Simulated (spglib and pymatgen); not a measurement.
## SmGa$_{5}$Co: one structure

A powder of SmGa₅Co is tetragonal.

Simulated powder pattern, Co Kα, λ = 1.79026 Å (kinematic, ideal powder, no thermal factors, no anomalous dispersion; the 18 strongest lines at most, above 1 %, up to 2θ = 90°):

| 2θ (°) | I/Imax (%) |
|---|---|
| 15.00 | 2.9 |
| 24.55 | 22 |
| 38.27 | 57 |
| 39.36 | 13 |
| 46.12 | 21 |
| 46.94 | 100 |
| 50.33 | 58 |
| 56.78 | 4.6 |
| 59.18 | 2.7 |
| 62.96 | 3.2 |
| 65.70 | 5.9 |
| 68.65 | 2.6 |
| 70.64 | 25 |
| 73.94 | 19 |
| 74.11 | 10 |
| 84.67 | 5.7 |
| 86.46 | 12 |
| 89.86 | 2.7 |

What lattice and cell parameters give these lines?

Centring P, a = b = 4.210 Å, c = 6.856 Å, α = β = γ = 90.00°. Lines: 15.00° (001), 24.55° (100), 38.27° (111), 39.36° (102), 46.12° (003), 46.94° (112), 50.33° (200), 56.78° (210), 59.18° (113), 62.96° (004), 65.70° (212), 68.65° (104), 70.64° (203), 73.94° (220), 74.11° (114), 84.67° (204), 86.46° (311), 89.86° (214). The structure behind the pattern has space group P4/mmm (No. 123); the lines alone need not fix it.

Structure: Materials Project mp-19988, relaxed with DFT. (spglib and pymatgen; tolerance 0.01 Å.)
